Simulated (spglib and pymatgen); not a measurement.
**GdNiAs structure problem**

```yaml
crystal:
  lattice:
    - [4.03627, 0.00000, 0.00000]
    - [-2.01813, 3.49551, 0.00000]
    - [0.00000, 0.00000, 3.96424]
  atoms:
    - { symbol: Gd, position: [0.00000, 0.00000, 0.50000] }
    - { symbol: Ni, position: [0.33333, 0.66667, 0.00000] }
    - { symbol: As, position: [0.66667, 0.33333, 0.00000] }
```

Question: Give the reciprocal lattice vectors (with 2π) and the volume of the Brillouin zone.

Answer: rows in 1/Å:
```
1.5567  0.8988  0.0000
0.0000  1.7975  0.0000
0.0000  0.0000  1.5850
```

Zone volume 4.435 Å⁻³.

Question: Reduce the Γ-centred 12×12×11 Monkhorst–Pack mesh by symmetry and time reversal: how many points are left?

Answer: 114 of 1584.

Question: Give a standard band path and its points in this reciprocal basis.

Answer: One answer among several that fit: the path of Hinuma et al. (seekpath, lattice type hP2): Γ–M, M–K, K–Γ, Γ–A, A–L, L–H, H–A, L–M, H–K.

| point | k1 | k2 | k3 |
|---|---|---|---|
| Γ | 0.0000 | 0.0000 | 0.0000 |
| M | 0.5000 | 0.0000 | 0.0000 |
| K | 0.3333 | 0.3333 | 0.0000 |
| A | 0.0000 | 0.0000 | 0.5000 |
| L | 0.5000 | 0.0000 | 0.5000 |
| H | 0.3333 | 0.3333 | 0.5000 |

Structure: Materials Project mp-1206977, relaxed with DFT. By spglib and pymatgen, symprec 0.01 Å.
